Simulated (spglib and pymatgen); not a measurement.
Space group P4₂/mnm (No. 136); a = b = 4.646 Å, c = 9.066 Å, α = β = γ = 90.00°

```csv
atom,site,symmetry,x,y,z
Li,4e,2.mm,0.0000,0.0000,0.3340
Mo,2a,m.mm,0.0000,0.0000,0.0000
F,4f,m.2m,0.2959,0.2959,0.0000
F,8j,..m,0.2988,0.2988,0.3382
```

Expand the sites to the full conventional cell.

18 atoms, in fractional coordinates:

```
atom       x       y       z
----  ------  ------  ------
Li    0.0000  0.0000  0.3340
Li    0.0000  0.0000  0.6660
Li    0.5000  0.5000  0.1660
Li    0.5000  0.5000  0.8340
Mo    0.0000  0.0000  0.0000
Mo    0.5000  0.5000  0.5000
F     0.2041  0.7959  0.5000
F     0.2959  0.2959  0.0000
F     0.7041  0.7041  0.0000
F     0.7959  0.2041  0.5000
F     0.2012  0.7988  0.1618
F     0.2012  0.7988  0.8382
F     0.2988  0.2988  0.3382
F     0.2988  0.2988  0.6618
F     0.7012  0.7012  0.3382
F     0.7012  0.7012  0.6618
F     0.7988  0.2012  0.1618
F     0.7988  0.2012  0.8382
```

Structure: Materials Project mp-22439, relaxed with DFT. (spglib and pymatgen; tolerance 0.01 Å.)
